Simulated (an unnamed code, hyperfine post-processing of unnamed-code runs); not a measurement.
# A contact shift by hand: 31P in LiMnP4O12

A spin-polarised calculation (DFT, PBEsol+U, plane-wave PAW, default files (PAW set soft_2), collinear spin, scalar-relativistic; the unnamed code) with all Mn moments parallel (S = 2 each) puts a spin density ρ↑ − ρ↓ of 0.1256 e/Å³, counted along the moments, at one P nucleus (1 Mn through links of 132° (1)). Take g = 2, spin-only moments and Θ = 0 K (a pure Curie law); γ/2π of 31P is 17.2515 MHz/T.

**Task.** Find the contact field, the hyperfine constant and the contact shift at 298 K and 270 K, supposing that the crystal is a paramagnet with these local moments at both.

1. A spin density ρ_s carries a moment density μB ρ_s, and the contact field is B_c = (2μ₀/3) μB ρ_s. For 1 e/Å³ that is 7.769 T, so B_c = 0.9758 T.

2. With H = A S·I summed over the ions, A = γB_c/(2πS) = 17.2515 × 0.9758 / 2 = 8.42 MHz.

3. In a field B0 the paramagnet reaches only a fraction of saturation, M/M_sat = g μB (S + 1) B0 / [3 k_B (T − Θ)]. At 298 K this is 4.5081e-03 per tesla, or 5.27 % at 11.7 T.

4. The shift is that fraction of B_c over B0, so B0 drops out: δ = 0.9758 × 4.5081e-03 × 10⁶ = 4400 ppm at 298 K.

5. At 270 K it scales by (298 − Θ)/(270 − Θ) = 1.104, to 4860 ppm.

6. The sign says that the spin at the nucleus is parallel to the Mn moments, as where half-filled orbitals delocalise onto the site. Over this level and the 2 others of the session's ladder with the same moment and an open gap (any hybrids aside), the field runs from 0.890 to 0.976 T. Orbital and pseudocontact parts are not included.

Measured cost of this study's runs, whether or not they are used above (unnamed code, LiMnP4O12, 18 atoms, cutoff 420 eV), all on 4 threads of Arm Neoverse V1, shared host:

| run | level | k-mesh | wall time |
| --- | --- | --- | --- |
| relaxation of atoms and fields at the nuclei | PBEsol+U, spin-polarised | 4×3×3 | 4 min |
| SCF and fields at the nuclei | PBEsol+U, spin-polarised | 5×4×4 | 77 s |
| SCF and fields at the nuclei | PBEsol, spin-polarised | 5×4×4 | 80 s |
| SCF and fields at the nuclei | LDA+U, spin-polarised | 5×4×4 | 62 s |
| SCF and fields at the nuclei (altered settings) | PBEsol+U, spin-polarised | 5×4×4 | 65 s |

[Hosts, paths, dates, database ids (printed as entryN), source tags and the programs' standing remarks are cut or masked in the printed files.]
